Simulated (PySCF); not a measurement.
Proton-shift isomers of Oc1ccccn1. Gas-phase values, no solvent. One relaxed conformer stands for each flexible species; it need not be the lowest. Strings in code marks are SMILES.

The T1 excitation (TDA) from two functionals at the same geometries (PBE0-D4/def2-SVP), both in PySCF: PBE-D3(BJ)/def2-TZVP and B3LYP-D3(BJ)/def2-TZVP. B3LYP has the VWN-RPA correlation part, as in Gaussian. Excitations are Tamm–Dancoff values on a coarser integration grid. The basis has no diffuse functions, so Rydberg states are missing or too high.

| species | PBE-D3(BJ)/def2-TZVP (eV) | B3LYP-D3(BJ)/def2-TZVP (eV) |
|---|---|---|
| `c1cnc(cc1)O` (H–O–C–N torsion 0°) | 3.80 | 3.95 |
| `O=C1CC=CC=N1` | 2.23 | 2.72 |
| `O=c1cccc[nH]1` | 2.90 | 2.97 |

Over these rows, drawn at random from the members with no instability flagged (it was tested for open shells, ions and some series alone), PBE minus B3LYP-D3(BJ): mean -0.24 eV, from -0.49 eV to -0.07 eV.
